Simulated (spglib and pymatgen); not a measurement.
ScAgSe$_{2}$: one structure

```yaml
crystal:
  lattice:
    - [3.90558, 0.00000, 0.00000]
    - [-1.95279, 3.38233, 0.00000]
    - [0.00000, 0.00000, 6.61041]
  atoms:
    - { symbol: Sc, position: [0.00000, 0.00000, 0.00000] }
    - { symbol: Ag, position: [0.00000, 0.00000, 0.50000] }
    - { symbol: Se, position: [0.33333, 0.66667, 0.23212] }
    - { symbol: Se, position: [0.66667, 0.33333, 0.76788] }
```

Convert this structure to an XYZ file.


```xyz
4
Lattice="3.9056 0.0000 0.0000 -1.9528 3.3823 0.0000 0.0000 0.0000 6.6104" Properties=species:S:1:pos:R:3 pbc="T T T"
Sc     0.0000     0.0000     0.0000
Ag     0.0000     0.0000     3.3052
Se     0.0000     2.2549     1.5344
Se     1.9528     1.1274     5.0760
```

The structure is the DFT-relaxed one (GGA, GGA+U or r2SCAN) of Materials Project entry mp-12908. Analysis: spglib and pymatgen, 0.01 Å.
